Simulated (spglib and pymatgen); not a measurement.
Space group P6₃/mmc (No. 194); a = b = 4.411 Å, c = 8.566 Å, α = β = 90.00°, γ = 120.00°

```
atom  site  symmetry       x       y       z
----  ----  --------  ------  ------  ------
Pr      2a      -3m.  0.0000  0.0000  0.0000
Ni      2d      -6m2  0.6667  0.3333  0.2500
Sn      2c      -6m2  0.3333  0.6667  0.2500
H       4f       3m.  0.6667  0.3333  0.0635
```

### Question
List all atoms of the conventional cell.

### Answer
10 atoms, in fractional coordinates:

| atom | x | y | z |
|---|---|---|---|
| Pr | 0.0000 | 0.0000 | 0.0000 |
| Pr | 0.0000 | 0.0000 | 0.5000 |
| Ni | 0.3333 | 0.6667 | 0.7500 |
| Ni | 0.6667 | 0.3333 | 0.2500 |
| Sn | 0.3333 | 0.6667 | 0.2500 |
| Sn | 0.6667 | 0.3333 | 0.7500 |
| H | 0.3333 | 0.6667 | 0.5635 |
| H | 0.3333 | 0.6667 | 0.9365 |
| H | 0.6667 | 0.3333 | 0.0635 |
| H | 0.6667 | 0.3333 | 0.4365 |

Coordinates from mp-510581 of the Materials Project (computed, not measured). Worked out with spglib and pymatgen to 0.01 Å.
